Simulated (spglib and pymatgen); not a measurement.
**Er$_{2}$Co$_{12}$Ni$_{5}$: a form to analyse**

The cell below is in an arbitrary setting: basis, origin, orientation and order of atoms are not standard.

```xyz
38
Lattice="-8.2861 0.0000 0.0000 -8.2861 0.0000 8.0485 -4.1431 7.1760 8.0485" Properties=species:S:1:pos:R:3 pbc="T T T"
Co    -8.7919     4.9100     8.8523
Co    -2.9761     4.2125     4.8280
Co   -14.1701     6.8908    15.0837
Co    -5.8840     2.2316     6.6451
Co   -13.0182     1.8685     8.8523
Co    -8.8751     0.0779     4.8280
Co    -7.6400     2.2172     4.8280
Co    -3.8665     5.7260     6.6451
Co   -11.2622     4.9100     8.8523
Co    -4.1280     2.2172     4.8280
Co    -5.8840     2.2316     3.0109
Co   -16.1876     5.7260    11.0594
Co   -12.1526     3.3964     7.0351
Co    -8.7919     4.2125     4.8280
Co    -7.6400     6.9052     8.8523
Co   -15.3221     1.8685     8.8523
Co    -7.9015     5.7260     6.6451
Co   -14.1701     6.8908    10.6694
Co   -12.1526     5.7260    11.0594
Co   -16.1876     3.3964    10.6694
Co   -12.4141     6.9052     8.8523
Co   -11.1790     0.0779     4.8280
Co    -7.9015     3.3964     7.0351
Co   -12.1526     3.3964    10.6694
Er   -14.1701     4.5612     8.8523
Er   -14.1701     4.5612    12.8765
Er   -10.0270     6.9532    12.8764
Er   -10.0271     2.1692     8.8523
Ni   -10.0271     2.1692     3.6115
Ni    -7.9555     0.9732     2.8159
Ni    -3.8125     0.9732     2.8159
Ni   -12.0986     0.9732     6.8401
Ni   -10.0271     4.5612    10.8644
Ni    -7.9555     0.9732     6.8401
Ni   -10.0271     2.1692     6.0445
Ni   -18.3132     6.9532    15.6842
Ni   -10.0271     4.5612     6.8401
Ni   -10.0270     6.9532    10.0687
```

Find the space group, the conventional cell and the occupied Wyckoff positions.

Hexagonal, point group 6/mmm, Pearson symbol hP38; the primitive cell holds 38 atoms. Sites, in one of the equivalent choices of origin:

Space group P6₃/mmc (No. 194); a = 8.286 Å, b = 8.286 Å, c = 8.049 Å, α = 90.00°, β = 90.00°, γ = 120.00°

| atom | site | symmetry | x | y | z |
|---|---|---|---|---|---|
| Er | 2b | -6m2 | 0.0000 | 0.0000 | 0.2500 |
| Er | 2d | -6m2 | 0.6667 | 0.3333 | 0.2500 |
| Co | 12j | m.. | 0.0486 | 0.3752 | 0.2500 |
| Co | 12k | .m. | 0.3246 | 0.1623 | 0.0242 |
| Ni | 4f | 3m. | 0.3333 | 0.6667 | 0.0989 |
| Ni | 6g | .2/m. | 0.5000 | 0.5000 | 0.5000 |

The structure is the DFT-relaxed one (GGA, GGA+U or r2SCAN) of Materials Project entry mp-1203663. Analysis: spglib and pymatgen, 0.01 Å.
